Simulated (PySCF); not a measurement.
Gas-phase reaction: 2 SnF3 + SnCl2 → 3 SnF2 + 2 Cl

Energies from PySCF, thermal terms from the rigid-rotor harmonic-oscillator model, ideal gas at 1 bar. † marks an energy on the PBE0/def2-TZVP geometry and frequencies; other levels use their own. CCSD(T) freezes the core. Open shells (unrestricted): SnF3 (multiplicity 2), Cl (multiplicity 2, electronic degeneracy 6); the rest are closed-shell singlets. Spin-orbit splitting is ignored; it lowers the true energy and changes the entropy of Cl. Sn: scalar-relativistic def2 core potential, no spin-orbit coupling. SnF3: computed as isolated molecules; such fragments, hydroxides, amides, oligomers or adducts are transient or little studied in the gas. CCSD(T) isn't extrapolated to the basis-set limit; its ΔH°(298 K) is 234.8 kJ in def2-SVP and 258.6 kJ in def2-TZVPP. The harmonic model lacks anharmonicity and excited electronic states, which grow with temperature; levels with a mode under 35 cm⁻¹ are left out. Soft modes under 120 cm⁻¹ make the harmonic entropy rough for SnCl2.

```tsv
level	ΔE electronic, kJ	ΔH°(298 K), kJ	ΔS°(298 K), J/K	ΔG°(1000 K), kJ
CCSD(T)/def2-SVP†	239	235	245	-7
HF/def2-TZVP†	203	199	245	-43
PBE/def2-SVP	316	313	238	78
r2SCAN/def2-TZVP†	328	323	245	81
LDA/def2-TZVP†	386	382	245	140
```
ΔH° is lowest at HF/def2-TZVP† and highest at LDA/def2-TZVP†. No reference value is set beside these.
